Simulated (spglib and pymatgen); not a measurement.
**TmSbIr in Pnma**

```cif
data_Ir4Sb4Tm4
_chemical_formula_sum 'Tm4 Sb4 Ir4'
_space_group_name_H-M_alt 'Pnma'
_space_group_IT_number 62
_space_group_name_Hall '-P 2ac 2n'
_cell_length_a 7.07348
_cell_length_b 4.47533
_cell_length_c 7.82628
_cell_angle_alpha 90.000
_cell_angle_beta 90.000
_cell_angle_gamma 90.000
loop_
_atom_site_label
_atom_site_type_symbol
_atom_site_symmetry_multiplicity
_atom_site_Wyckoff_symbol
_atom_site_fract_x
_atom_site_fract_y
_atom_site_fract_z
_atom_site_occupancy
Tm1 Tm 4 c 0.01112 0.25000 0.80738 1
Sb1 Sb 4 c 0.17806 0.25000 0.41070 1
Ir1 Ir 4 c 0.28933 0.25000 0.08697 1
```

### Question
How many optical modes are there at Γ, of which symmetry, and which show in IR and Raman spectra?

### Answer
Point group mmm, 12 atoms in the primitive cell, 36 modes. Γ = 6Ag + 3B1g + 6B2g + 3B3g + 3Au + 6B1u + 3B2u + 6B3u. Acoustic: B1u + B2u + B3u. IR active: 5B1u + 2B2u + 5B3u. Raman active: 6Ag + 3B1g + 6B2g + 3B3g. Silent: 3Au. (Labels as in phonopy's character tables, standard setting.)

Coordinates from mp-1207694 of the Materials Project (computed, not measured). Analysis: spglib and pymatgen, 0.01 Å.
